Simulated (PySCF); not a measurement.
Gas-phase reaction: SnH₂ + 4 C₆H₅ (phenyl) ⇌ Sn(CH₃)₄ + 5 C₄H₂

Computed with PySCF (xtb for GFN2) and rigid-rotor harmonic-oscillator thermochemistry at 1 bar. † marks an energy on the PBE0/def2-TZVP geometry and frequencies; other levels use their own. Open shells (unrestricted): C₆H₅ (phenyl) (multiplicity 2); the rest are closed-shell singlets. GFN2 has no spin-polarisation term. B3LYP is the form with VWN-RPA correlation. Sn: scalar-relativistic def2 core potential, no spin-orbit coupling. SnH₂: computed as isolated molecules; such fragments, hydroxides, amides, oligomers or adducts are transient or little studied in the gas. The harmonic model lacks anharmonicity and excited electronic states, which grow with temperature; levels with a mode under 35 cm⁻¹ are left out. Internal rotation in Sn(CH₃)₄ is treated as a harmonic vibration of one conformer, which makes the entropy rough.

```
level               ΔE electronic, kJ  ΔH°(298 K), kJ  ΔS°(298 K), J/K  ΔG°(1400 K), kJ
------------------  -----------------  --------------  ---------------  ---------------
B3LYP/def2-TZVP†                  772             733              263              266
BLYP/def2-TZVP†                   660             621              263              154
GFN2-xTB                          935             913              301              396
M06-2X/def2-TZVP†                 764             725              263              257
PBE/def2-SVP                      981             943              268              470
PBE/def2-TZVP†                    854             815              263              348
PBE0/def2-TZVP                    964             925              263              458
r2SCAN/def2-TZVP†                 937             898              263              430
ωB97M-V/def2-TZVP†                815             776              263              309
```
ΔH° is lowest at BLYP/def2-TZVP† and highest at PBE/def2-SVP. No reference value is set beside these.
